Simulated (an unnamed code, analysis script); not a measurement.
## Fe2As: how near to magnetism

Is Fe2As magnetic, nearly magnetic or plainly paramagnetic? E(M) and M(B) tell.

Program: the unnamed code. Level of theory: PBE, PAW set soft_2. Results are calculated unless marked as measured.

The database entry behind the starting cell is an old determination (1935), so it need not match the best structure at ambient conditions.

## Step 1: Starting point

It takes space group P4/nmm (No. 129, tetragonal). Conventional cell: a = 3.627 Å, b = 3.627 Å, c = 5.973 Å, α = 90.00°, β = 90.00°, γ = 90.00°. Fe has 4 As at 2.41 Å and 8 Fe at 2.56 to 2.68 Å nearest. Fe has 5 As at 2.42 to 2.59 Å and 4 Fe at 2.68 Å nearest. As has 9 Fe at 2.41 to 2.59 Å nearest. Farther neighbours are not listed.

The cell of this run holds 6 atoms, 4 of them with a starting moment; values «a cell» refer to the cell of the run in question.

## Step 2: Two spin channels first

A collinear run comes first: it shows whether moments survive, and how large they are.

input.yaml

```yaml
crystal:
  lattice:
    - [3.627, 0.0, 0.0]
    - [0.0, 3.627, 0.0]
    - [0.0, 0.0, 5.973]
  atoms:
    - { symbol: Fe, position: [0.0, 0.0, 0.0], spin: 2.8 }
    - { symbol: Fe, position: [0.5, 0.5, 0.0], spin: 2.8 }
    - { symbol: Fe, position: [0.0, 0.5, 0.33], spin: 2.8 }
    - { symbol: Fe, position: [0.5, 0.0, 0.67], spin: 2.8 }
    - { symbol: As, position: [0.0, 0.5, 0.735] }
    - { symbol: As, position: [0.5, 0.0, 0.265] }
magnetization:
  spin_polarized: true
kpoints:
  mp_grid: { grid: [10, 10, 6] }
hamiltonian:
  xc: pbe
scf:
  occupations: { method: fermi_dirac, width: 0.05 }
  max_iter: 120
  convergence: { dr2_threshold: 1.0e-08 }
output:
  write_density: true
  write_potential: true
  elf: true
  volumetric_format: npy
```

The run is started by

```console
$ dft run input.yaml --threads 1 --pin off --max-ram 2560MiB --backend cpu --events-out ev --progress --plain --runs-dir out
```

Numbers of over 12 decimals in the logs are rounded to 6 here.

Log:

```text
Engine: dft, aarch64-unknown-linux-gnu
Pseudopotentials: kind: paw
Pseudopotential: Fe, paw, valence charge 16, recommended cutoff 420 eV (normal), Fe.paw
Pseudopotential: As, paw, valence charge 15, recommended cutoff 420 eV (normal), As.paw
Functional definition: PBE
  parameter kappa = 0.804
  parameter beta = 0.066725
  exchange = pbe_x(kappa = kappa, mu = beta*pi^2/3)
  correlation = pbe_c(beta = beta)
Crystal: 6 atoms, lattice volume = 78.576 Å³
Basis set: ecut = 420 eV, 1523 PW (Γ)
Bands: 64, of which v1, the nominal top of the filled ones, is band 47 counted from 1 (46 counted from 0)
Symmetry: 16 space group operations
Space group: P4/nmm (ITA 129), of the structure as read, at distance tolerance 4.3e-5 Å
Magnetic group: BNS 129.411 (UNI 1071), of the structure as read, at distance tolerance 4.3e-5 Å
k-points: 84 of 600
Non-local potential: Fe, projectors of the file, l = 0: 3, l = 1: 2, l = 2: 3, l = 3: 1
Non-local potential: As, projectors of the file, l = 0: 2, l = 1: 2, l = 2: 3, l = 3: 1
PAW form: soft (Blöchl's): semilocal exchange-correlation on the pseudo side does not see the compensation charge
PAW one-centre angular grid: Fe, 590 points (default); XC on 64 Gauss nodes
PAW one-centre angular grid: As, 590 points (default); XC on 64 Gauss nodes
Initial density: superposition of atomic densities (chi_scale 0.1, normalization cell)
Starting moments: Σ|m| = 11.2 μB on 4 of 6 sites
Initial wavefunctions: pseudopotential atomic-orbital guess
Functional: x = pbe(κ = 0.804, μ = 0.219515), c = pbe(β = 0.066725)
SCF iter   1: F=—  HF=-27631.876913 eV  |F-HF|=—  |Δ(HF+E_count)|=         —  Δρ=1.02e-1 (↑1.02e-1 ↓7.28e-2)  dr2=3.13e0  dr2_m=4.97e0  M=7.774 μB ∫|m|=8.292 μB  β_m=0.30  ethr=3.10e-3  ⟨swp⟩=5.7  Hψ=36104  notcnv=0  defer=8
Mixer restart at iter 1: flushing history
preconditioner: auto → Kerker (q_TF=auto, 2.811 Å⁻¹)  [metal: Δε(μ)=0.001 eV  Ē_g=8.582 eV  σ=0.050 eV  W_gap=0.00  n_scr=36 (ndim 8)  ℏωp=27.1 eV  f_vac=0.000  D(μ)=7.72/eV (n_scr^D=108)]
spin=Collinear: Kerker preconditioning applied to the charge; magnetization (m = ρ↑ − ρ↓) channel mixes plain (no charge-response kernel on spin).
SCF iter   2: F=—  HF=-27631.877866 eV  |F-HF|=—  |Δ(HF+E_count)|=   9.53e-4  Δρ=6.51e-2 (↑6.21e-2 ↓6.51e-2)  dr2=2.32e0  dr2_m=2.76e0  M=7.563 μB ∫|m|=8.151 μB  β_m=0.63  ethr=3.10e-3  ⟨swp⟩=2.0  Hψ=13911  notcnv=0  defer=1062
SCF iter   3: F=—  HF=-27634.767127 eV  |F-HF|=—  |Δ(HF+E_count)|=    2.89e0  Δρ=3.78e-2 (↑3.78e-2 ↓2.38e-2)  dr2=1.14e0  dr2_m=5.86e-1  M=6.731 μB ∫|m|=7.412 μB  β_m=0.75  ethr=2.47e-3  ⟨swp⟩=3.0  Hψ=18125  notcnv=0  defer=1065
SCF iter   4: F=—  HF=-27634.582201 eV  |F-HF|=—  |Δ(HF+E_count)|=   1.85e-1  Δρ=1.44e-2 (↑1.44e-2 ↓7.82e-3)  dr2=6.90e-1  dr2_m=2.60e-2  M=6.542 μB ∫|m|=7.215 μB  β_m=0.77  ethr=1.22e-3  ⟨swp⟩=2.9  Hψ=19608  notcnv=0  defer=1070
SCF iter   5: F=—  HF=-27634.500878 eV  |F-HF|=—  |Δ(HF+E_count)|=   8.13e-2  Δρ=1.91e-2 (↑6.11e-3 ↓1.91e-2)  dr2=3.59e-1  dr2_m=4.33e-2  M=6.598 μB ∫|m|=7.229 μB  β_m=0.65  ethr=7.34e-4  ⟨swp⟩=2.6  Hψ=14756  notcnv=0  defer=1070
SCF iter   6: F=—  HF=-27634.524901 eV  |F-HF|=—  |Δ(HF+E_count)|=   2.40e-2  Δρ=8.53e-3 (↑3.76e-3 ↓8.53e-3)  dr2=5.79e-2  dr2_m=1.63e-2  M=6.614 μB ∫|m|=7.248 μB  β_m=0.82  ethr=3.82e-4  ⟨swp⟩=2.7  Hψ=16281  notcnv=0  defer=1087
SCF iter   7: F=—  HF=-27634.523873 eV  |F-HF|=—  |Δ(HF+E_count)|=         —  Δρ=3.04e-3 (↑1.09e-3 ↓3.04e-3)  dr2=1.17e-2  dr2_m=1.43e-3  M=6.641 μB ∫|m|=7.296 μB  β_m=0.82  ethr=6.16e-5  ⟨swp⟩=2.1  Hψ=16842  notcnv=0  defer=1087
Mixer restart at iter 7: flushing history
SCF iter   8: F=—  HF=-27634.530305 eV  |F-HF|=—  |Δ(HF+E_count)|=   6.43e-3  Δρ=1.77e-3 (↑1.75e-3 ↓1.77e-3)  dr2=1.02e-2  dr2_m=5.37e-4  M=6.623 μB ∫|m|=7.278 μB  β_m=0.91  ethr=1.24e-5  ⟨swp⟩=2.8  Hψ=19952  notcnv=0  defer=1078
[...]
SCF iter  11: F=—  HF=-27634.528892 eV  |F-HF|=—  |Δ(HF+E_count)|=   3.30e-5  Δρ=7.34e-4 (↑3.57e-4 ↓7.34e-4)  dr2=5.71e-4  dr2_m=5.97e-5  M=6.621 μB ∫|m|=7.273 μB  β_m=0.76  ethr=1.17e-6  ⟨swp⟩=2.4  Hψ=14353  notcnv=0  defer=1074
SCF iter  12: F=—  HF=-27634.528977 eV  |F-HF|=—  |Δ(HF+E_count)|=   8.50e-5  Δρ=4.16e-4 (↑2.03e-4 ↓4.16e-4)  dr2=9.63e-5  dr2_m=5.73e-5  M=6.622 μB ∫|m|=7.276 μB  β_m=0.88  ethr=6.07e-7  ⟨swp⟩=2.1  Hψ=16213  notcnv=0  defer=1074
SCF iter  13: F=—  HF=-27634.529005 eV  |F-HF|=—  |Δ(HF+E_count)|=   2.75e-5  Δρ=2.64e-4 (↑2.02e-4 ↓2.64e-4)  dr2=1.07e-4  dr2_m=6.03e-6  M=6.622 μB ∫|m|=7.276 μB  β_m=0.75  ethr=1.02e-7  ⟨swp⟩=2.0  Hψ=17564  notcnv=0  defer=1074
SCF iter  14: F=—  HF=-27634.528976 eV  |F-HF|=—  |Δ(HF+E_count)|=   2.85e-5  Δρ=1.09e-4 (↑1.77e-5 ↓1.09e-4)  dr2=1.03e-5  dr2_m=1.90e-6  M=6.623 μB ∫|m|=7.277 μB  β_m=0.73  ethr=1.02e-7  ⟨swp⟩=2.0  Hψ=16452  notcnv=0  defer=1074
SCF iter  15: F=—  HF=-27634.528978 eV  |F-HF|=—  |Δ(HF+E_count)|=   1.94e-6  Δρ=5.94e-5 (↑1.22e-5 ↓5.94e-5)  dr2=3.74e-6  dr2_m=4.98e-7  M=6.623 μB ∫|m|=7.277 μB  β_m=0.87  ethr=1.10e-8  ⟨swp⟩=1.6  Hψ=11813  notcnv=0  defer=1074
SCF iter  16: F=—  HF=-27634.528978 eV  |F-HF|=—  |Δ(HF+E_count)|=   2.67e-7  Δρ=1.12e-5 (↑9.59e-6 ↓1.12e-5)  dr2=3.61e-7  dr2_m=4.14e-9  M=6.623 μB ∫|m|=7.277 μB  β_m=0.93  ethr=3.98e-9  ⟨swp⟩=1.9  Hψ=12496  notcnv=0  defer=1074
SCF iter  17: F=—  HF=-27634.528978 eV  |F-HF|=—  |Δ(HF+E_count)|=   2.02e-8  Δρ=5.46e-6 (↑1.46e-6 ↓5.46e-6)  dr2=2.43e-8  dr2_m=6.34e-9  M=6.623 μB ∫|m|=7.277 μB  β_m=0.97  ethr=3.85e-10  ⟨swp⟩=2.0  Hψ=12599  notcnv=0  defer=1074
SCF iter  18: F=—  HF=-27634.528978 eV  |F-HF|=—  |Δ(HF+E_count)|=   2.93e-9  Δρ=2.29e-6 (↑4.67e-7 ↓2.29e-6)  dr2=5.19e-9  dr2_m=7.22e-10  M=6.623 μB ∫|m|=7.277 μB  β_m=0.98  ethr=2.58e-11  ⟨swp⟩=1.6  Hψ=11952  notcnv=0  defer=1074
SCF iter  19: F=—  HF=-27634.528978 eV  |F-HF|=—  |Δ(HF+E_count)|=  2.80e-10  Δρ=1.09e-6 (↑4.75e-7 ↓1.09e-6)  dr2=2.04e-9  dr2_m=7.77e-11  M=6.623 μB ∫|m|=7.277 μB  β_m=0.84  ethr=5.52e-12  ⟨swp⟩=2.0  Hψ=13364  notcnv=0  defer=1074
SCF iter  20: F=-27634.528978 eV  HF=-27634.528978 eV  |F-HF|=7.81e-9  |Δ(HF+E_count)|=  1.78e-10  Δρ=2.12e-6 (↑6.00e-7 ↓2.12e-6)  dr2=8.13e-9  dr2_m=4.51e-10  M=6.623 μB ∫|m|=7.277 μB  ethr=2.17e-12  ⟨swp⟩=7.1  Hψ=35117  notcnv=0
SCF 1 converged in 20 iterations: F = -27634.528978 eV  dr2 = 8.13e-9
  greatest PAW one-centre occupation: 1.003 electrons in one spin orbital (limit 2), on the Fe atom at site 3 (counted from 0), in its partial waves of l = 1
SCF converged after 20 iterations
Magnetization: 6.6229 μB (50.3114 up, 43.6886 down)
Absolute magnetization: 7.2780 μB (∫|ρ↑−ρ↓|, with the PAW one-centre terms)
Spin contamination: 0.1803 ħ² per cell (⟨S²⟩ above its minimum at these occupations)
Per-site moments (μB) at R_I (Å): [(1.044210, 0.992933), (1.044210, 0.992933), (2.341864, 0.9978643125), (2.341864, 0.997864), (-0.052555, 0.992933), (-0.052555, 0.992933)]
Free energy (F): -27634.528978 eV
Harris-Foulkes:  -27634.528978 eV  (|F-HF|=7.81e-9)
Internal energy: -27634.473764 eV  (E = F + TS)
E sigma→0 (E₀):  -27634.501371 eV
Entropy (-TS):   -0.055215 eV (-9.202 meV/atom)
Fermi energy:    17.315648 eV
--- Per-component energies (eV) ---
  E_band       = -1218.121487
  E_kinetic    = 1617.396154
  E_local      = -11885.268468  (includes V_loc(G=0)·N_el)
  E_nonlocal   = -456.895634
  E_hartree    = 5509.496746
  E_xc         = -630.667796
  E_vxc        = -767.125364  (∫ρ·V_xc dr)
  E_paw        = -9143.973050  (= ΣΔE_a)
  E_vpaw       = -745.222792  (= ΣTr[D̂ρ^β])
  E_aug_tail   = 0.003531  (compensation charges beyond the density's cutoff)
  E_ewald      = -12644.565247
  E_smearing   = -0.055215  (= −TS)
  E_closure    = -0.000000  (closes the sum)
  Σ components = -27634.528978   (vs F -27634.528978, Δ=0.00e0)
--- Band table (eV; the first three rows and the last of 168) ---
  k-point 0 ↑: bands = [... 43 lower, 15.6862, 15.9573, 15.9573, 16.5788, 16.6459, 16.6459, 16.8152, 17.8277, ... 13 higher]
  k-point 1 ↑: bands = [... 43 lower, 15.6063, 15.8602, 15.8602, 16.5975, 16.8149, 16.8884, 16.8884, 17.8277, ... 13 higher]
  k-point 2 ↑: bands = [... 43 lower, 15.3874, 15.6929, 15.6929, 16.6327, 16.8143, 17.4004, 17.4004, 17.8277, ... 13 higher]
  k-point 83 ↓: bands = [... 43 lower, 17.1410, 17.4237, 17.4237, 18.0295, 18.0295, 18.1872, 18.1872, 18.3810, ... 13 higher]
```

The job ended after 2.1 min (1 thread of Arm Neoverse V1, shared host; peak memory 0.85 GiB).

Spin moment in the atom's sphere by atom:

| atom | spin moment in the atom's sphere (μB) |
| --- | --- |
| Fe1 | 1.04 |
| Fe2 | 1.04 |
| Fe3 | 2.34 |
| Fe4 | 2.34 |
| As5 | -0.05 |
| As6 | -0.05 |

Tables count atoms from 1; parts of the log count from 0.

The run ends ferromagnetic, with a net moment of 6.62 μB a cell. Only this order was typed.

Spin density in the ac plane at fractional y = 0.000, with atoms of Fe and As within 0.2 Å of it.

Values in e/Å³, 23 rows by 14 columns, each cell a mean:
```
1.7 1.1 0.4 0.1 0.0 0.0 0.0 0.0 0.0 0.0 0.0 0.2 0.6 1.2
0.6 0.4 0.2 0.0 0.0 0.0 0.0 0.0 0.0 0.0 0.0 0.1 0.2 0.5
0.1 0.1 0.0 0.0 0.0 0.0 0.0 0.0 0.0 0.0 0.0 0.0 0.0 0.1
0.0 0.0 0.0 0.0 0.0 0.0 0.1 0.1 0.1 0.0 0.0 0.0 0.0 0.0
0.0 0.0 0.0 0.0 0.0 0.1 0.3 0.4 0.3 0.1 0.0 0.0 0.0 0.0
0.0 0.0 0.0 0.0 0.1 0.5 1.3 1.6 1.0 0.4 0.1 0.0 0.0 0.0
0.0 0.0 0.0 0.1 0.3 1.1 3.2 4.3 2.5 0.8 0.2 0.0 0.0 0.0
0.0 0.0 0.0 0.1 0.3 1.3 3.8 5.1 3.0 0.9 0.2 0.1 0.0 0.0
0.0 0.0 0.0 0.1 0.2 0.8 2.1 2.7 1.6 0.6 0.2 0.0 0.0 0.0
0.0 0.0 0.0 0.0 0.1 0.3 0.6 0.8 0.5 0.2 0.1 0.0 0.0 0.0
0.0 0.0 0.0 0.0 0.0 0.1 0.1 0.1 0.1 0.1 0.0 0.0 0.0 0.0
0.0 0.0 0.0 0.0 0.0 0.0 0.0 0.0 0.0 0.0 0.0 0.0 0.0 0.0
0.0 0.0 0.0 0.0 0.0 0.0 0.0 0.0 0.0 0.0 0.0 0.0 0.0 0.0
0.0 0.0 0.0 0.0 0.0 0.0 0.0 0.0 0.0 0.0 0.0 0.0 0.0 0.0
0.0 0.0 0.0 0.0 0.0 0.0 0.0 0.0 0.0 0.0 0.0 0.0 0.0 0.0
0.0 0.0 0.0 0.0 0.0 0.0 0.0 0.0 0.0 0.0 0.0 0.0 0.0 0.0
0.0 0.0 0.0 0.0 0.0 0.0 0.0 0.0 0.0 0.0 0.0 0.0 0.0 0.0
0.0 0.0 0.0 0.0 0.0 0.0 0.0 0.0 0.0 0.0 0.0 0.0 0.0 0.0
0.0 0.0 0.0 0.0 0.0 0.0 0.0 0.0 0.0 0.0 0.0 0.0 0.0 0.0
0.1 0.1 0.0 0.0 0.0 0.0 0.0 0.0 0.0 0.0 0.0 0.0 0.1 0.1
0.5 0.3 0.2 0.1 0.0 0.0 0.0 0.0 0.0 0.0 0.0 0.1 0.2 0.4
1.4 0.9 0.4 0.1 0.0 0.0 0.0 0.0 0.0 0.0 0.0 0.2 0.5 1.0
2.4 1.5 0.6 0.1 0.0 0.0 0.0 0.0 0.0 0.0 0.0 0.2 0.8 1.8
```
Columns run along a (3.6 Å), rows up along c (6.0 Å). Atoms in or near the plane, at fractional coordinates: Fe at (0.00, 0.00), Fe at (0.50, 0.67), As at (0.50, 0.26).

Valence density in the ac plane at fractional y = 0.000, with atoms of Fe and As within 0.2 Å of it. It is the smooth field of the valence electrons, not physical close to the nuclei.

Values in e/Å³, 23 rows by 14 columns, each cell a mean:
```
23 14  5  1  0  0  0  0  0  0  0  2  6 16
 8  5  2  1  0  0  0  0  0  0  0  1  3  6
 2  1  1  0  0  0  0  0  0  0  0  0  1  2
 0  0  0  0  0  0  0  1  0  0  0  0  0  0
 0  0  0  0  0  1  2  2  2  1  0  0  0  0
 0  0  0  0  1  3  8 10  6  2  1  0  0  0
 0  0  0  0  2  7 20 26 16  5  1  0  0  0
 0  0  0  0  2  8 23 30 18  6  1  0  0  0
 0  0  0  0  1  5 13 17 10  3  1  0  0  0
 0  0  0  0  0  2  4  5  3  1  0  0  0  0
 0  0  0  0  0  0  1  1  1  0  0  0  0  0
 0  0  0  0  0  0  0  0  0  0  0  0  0  0
 0  0  0  0  0  0  1  1  0  0  0  0  0  0
 0  0  0  0  0  1  1  1  1  1  0  0  0  0
 0  0  0  0  1  2  5  6  4  1  1  0  0  0
 0  0  0  0  1  5 14 19 11  3  1  0  0  0
 0  0  0  1  1  7 22 30 17  5  1  0  0  0
 0  0  0  1  1  5 15 20 12  3  1  0  0  0
 0  0  0  0  1  2  5  6  4  1  1  0  0  0
 1  1  1  0  1  1  1  1  1  1  1  0  1  1
 7  4  2  1  0  0  0  0  0  0  0  1  2  5
19 12  4  1  0  0  0  0  0  0  0  1  6 14
32 19  6  1  0  0  0  0  0  0  0  2  9 23
```
Columns run along a (3.6 Å), rows up along c (6.0 Å). Atoms in or near the plane, at fractional coordinates: Fe at (0.00, 0.00), Fe at (0.50, 0.67), As at (0.50, 0.26).

ELF in the ac plane at fractional y = 0.000, with atoms of Fe and As within 0.2 Å of it. It is the smooth field of the valence electrons, not physical close to the nuclei.

Ten even steps from '_' (0.09) to '@' (0.87), each cell a mean:
```
%%##==..............__::++##
**==::....::::..::::....--++
::::....::::......::::....::
......::::..______..::::....
....::::....::::::....::::..
..........--++**++--........
......__::++%%@@##==..__....
________::**@@@@%%++::______
________::==##%%**==..______
__________::====--::________
______................______
____..::::----------::..____
____..--++**********++--..__
__..::++**##########**==::__
__..--++****====++****++--..
..::==++**==....::++**++--..
..::==**++--......==**++==::
..::==****--......==**++--::
....::++**++----==++**==::..
......--++**++++++**++::....
++==::..--==++++++==::..::==
%%**==....--------::..::==##
@@%%++......::::::..__::**@@
```
Columns run along a (3.6 Å), rows up along c (6.0 Å). Atoms in or near the plane, at fractional coordinates: Fe at (0.00, 0.00), Fe at (0.50, 0.67), As at (0.50, 0.26).

## Step 3: Mesh refined

Levels at the Fermi energy are partly filled, so moments and energy differences can hang on the k-mesh, and the state is solved again on a denser one.

input.yaml, the sections that differ from step 2:

```yaml
crystal:
  lattice:
    - [3.627, 0.0, 0.0]
    - [0.0, 3.627, 0.0]
    - [0.0, 0.0, 5.973]
  atoms:
    - { symbol: Fe, position: [0.0, 0.0, 0.0], spin: 1.04 }
    - { symbol: Fe, position: [0.5, 0.5, 0.0], spin: 1.04 }
    - { symbol: Fe, position: [0.0, 0.5, 0.33], spin: 2.34 }
    - { symbol: Fe, position: [0.5, 0.0, 0.67], spin: 2.34 }
    - { symbol: As, position: [0.0, 0.5, 0.735] }
    - { symbol: As, position: [0.5, 0.0, 0.265] }
kpoints:
  mp_grid: { grid: [11, 11, 7] }
basis:
  ecutwfc: 420.0
checkpoint:
  read: start
  write: ck
  compress: false
  write_wavefunctions: false
  write_every: 100000
# magnetization, hamiltonian, scf: as in step 2
# output: removed
```

The run is started by

```console
$ dft run input.yaml --threads 2 --pin off --max-ram 5120MiB --backend cpu --events-out ev --progress --plain --runs-dir out
```

Log:

```text
[...]
Per-site moments (μB) at R_I (Å): [(1.045662, 0.992933), (1.045662, 0.992933), (2.334297, 0.9978643125), (2.334297, 0.997864), (-0.053065, 0.992933), (-0.053065, 0.992933)]
Free energy (F): -27634.528353 eV
[...]
Internal energy: -27634.472632 eV  (E = F + TS)
E sigma→0 (E₀):  -27634.500493 eV
Entropy (-TS):   -0.055720 eV (-9.287 meV/atom)
Fermi energy:    17.314377 eV
[...]
[key lines of the parts left out:]
SCF converged after 11 iterations
Magnetization: 6.6070 μB (50.3035 up, 43.6965 down)
```

Elapsed: 31 s, on 2 threads; peak memory 0.81 GiB; 61 s of CPU time.

Spin moment in the atom's sphere by atom:

| atom | spin moment in the atom's sphere (μB) |
| --- | --- |
| Fe1 | 1.05 |
| Fe2 | 1.05 |
| Fe3 | 2.33 |
| Fe4 | 2.33 |
| As5 | -0.05 |
| As6 | -0.05 |

The run ends ferromagnetic, with a net moment of 6.61 μB a cell, against 6.62 μB on the first mesh.

## Step 4: The non-magnetic reference

The state without spin is the zero of E(M).

input.yaml, the sections that differ from step 3:

```yaml
crystal:
  lattice:
    - [3.627, 0.0, 0.0]
    - [0.0, 3.627, 0.0]
    - [0.0, 0.0, 5.973]
  atoms:
    - { symbol: Fe, position: [0.0, 0.0, 0.0] }
    - { symbol: Fe, position: [0.5, 0.5, 0.0] }
    - { symbol: Fe, position: [0.0, 0.5, 0.33] }
    - { symbol: Fe, position: [0.5, 0.0, 0.67] }
    - { symbol: As, position: [0.0, 0.5, 0.735] }
    - { symbol: As, position: [0.5, 0.0, 0.265] }
# kpoints, hamiltonian, scf, basis: as in step 3
# magnetization: removed
# checkpoint: removed
```

The run is started by

```console
$ dft run input.yaml --threads 1 --pin off --max-ram 2560MiB --backend cpu --events-out ev --progress --plain --runs-dir out
```

Log:

```text
[...]
Crystal: 6 atoms, lattice volume = 78.576 Å³
Basis set: ecut = 420 eV, 1523 PW (Γ)
Bands: 54, of which v1, the nominal top of the filled ones, is band 47 counted from 1 (46 counted from 0)
Symmetry: 16 space group operations
[...]
k-points: 84 of 847
[...]
SCF iter   1: F=—  HF=-27633.568883 eV  |F-HF|=—  |Δ(HF+E_count)|=         —  Δρ=5.20e-3  dr2=5.89e-3  ethr=1.77e-3  ⟨swp⟩=6.0  Hψ=14920  notcnv=0
[...]
SCF iter   9: F=-27633.569253 eV  HF=-27633.569253 eV  |F-HF|=5.46e-9  |Δ(HF+E_count)|=   5.19e-9  Δρ=2.46e-6  dr2=7.70e-9  ethr=1.06e-11  ⟨swp⟩=2.1  Hψ=13433  notcnv=0
SCF 1 converged in 9 iterations: F = -27633.569253 eV  dr2 = 7.70e-9
[...]
SCF converged after 9 iterations
Free energy (F): -27633.569253 eV
[...]
Internal energy: -27633.441272 eV  (E = F + TS)
E sigma→0 (E₀):  -27633.505263 eV
Entropy (-TS):   -0.127981 eV (-21.330 meV/atom)
Fermi energy:    17.043058 eV
[...]
```

It took 19 s on 1 thread; peak memory 0.5 GiB.

The free collinear run lies 959 meV below it.

## Step 5: Without spin, levels printed

Edit input.yaml of step 4 so:

```diff
@@ -22 +22,3 @@
   ecutwfc: 420.0
+output:
+  eigenvalues: true
```

Log:

```text
[...]
Crystal: 6 atoms, lattice volume = 78.576 Å³
Basis set: ecut = 420 eV, 1523 PW (Γ)
Bands: 57, of which v1, the nominal top of the filled ones, is band 47 counted from 1 (46 counted from 0)
Symmetry: 16 space group operations
[...]
k-points: 84 of 847
[...]
--- Band table (eV; the first three rows and the last of 84) ---
  k-point 0: bands = [... 43 lower, 16.4793, 16.9521, 16.9521, 17.0436, 17.0436, 17.1112, 17.3306, 18.0830, ... 6 higher]
  k-point 1: bands = [... 43 lower, 16.4378, 16.6671, 16.6671, 17.1541, 17.3306, 17.3806, 17.3806, 18.0830, ... 6 higher]
  k-point 2: bands = [... 43 lower, 16.3647, 16.3647, 16.3799, 17.2380, 17.3304, 17.8224, 17.8224, 18.0830, ... 6 higher]
  k-point 83: bands = [... 43 lower, 16.3416, 16.4033, 16.4437, 17.0814, 17.1180, 17.1747, 17.2020, 17.4340, ... 6 higher]
[key lines of the parts left out:]
SCF converged after 9 iterations
Free energy (F): -27633.569253 eV
Fermi energy:    17.043054 eV
```

Elapsed: 19 s, on 1 thread; peak memory 0.51 GiB.

(Part 1 of 2 ends here.)

[Logs and program files are shortened in this print: banners, set-up blocks, solver, clock and traceback lines can be left out without a mark of their own.]

[Logs are printed without paths, hosts, clocks, repeated set-up lines and the standing remarks that a program may print on its own settings, such as how far it seeks lower states.]

[Hosts, paths, dates, database ids (printed as entryN), source tags and the programs' standing remarks are cut or masked in the printed files.]
